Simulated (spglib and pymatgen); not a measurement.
**Ba$_{5}$Sn$_{3}$ in I4/mcm**

```cif
data_Ba20Sn12
_chemical_formula_sum 'Ba20 Sn12'
_space_group_name_H-M_alt 'I4/mcm'
_space_group_IT_number 140
_space_group_name_Hall '-I 4 2c'
_cell_length_a 9.08574
_cell_length_b 9.08574
_cell_length_c 17.27168
_cell_angle_alpha 90.000
_cell_angle_beta 90.000
_cell_angle_gamma 90.000
loop_
_atom_site_label
_atom_site_type_symbol
_atom_site_symmetry_multiplicity
_atom_site_Wyckoff_symbol
_atom_site_fract_x
_atom_site_fract_y
_atom_site_fract_z
_atom_site_occupancy
Ba1 Ba 16 l 0.18008 0.31992 0.14167 1
Ba2 Ba 4 c 0.00000 0.00000 0.00000 1
Sn1 Sn 4 a 0.00000 0.00000 0.25000 1
Sn2 Sn 8 h 0.38572 0.11428 0.00000 1
```

### Question
Do the factor-group analysis of the Γ-point phonons.

### Answer
Point group 4/mmm, 16 atoms in the primitive cell, 48 modes. Γ = 3A1g + 3A2g + 2B1g + 3B2g + 5Eg + 2A1u + 5A2u + 3B1u + B2u + 8Eu. Acoustic: A2u + Eu. IR active: 4A2u + 7Eu. Raman active: 3A1g + 2B1g + 3B2g + 5Eg. Silent: 3A2g + 2A1u + 3B1u + B2u. (Labels as in phonopy's character tables, standard setting.)

The structure is the DFT-relaxed one (GGA, GGA+U or r2SCAN) of Materials Project entry mp-17325. (spglib and pymatgen; tolerance 0.01 Å.)
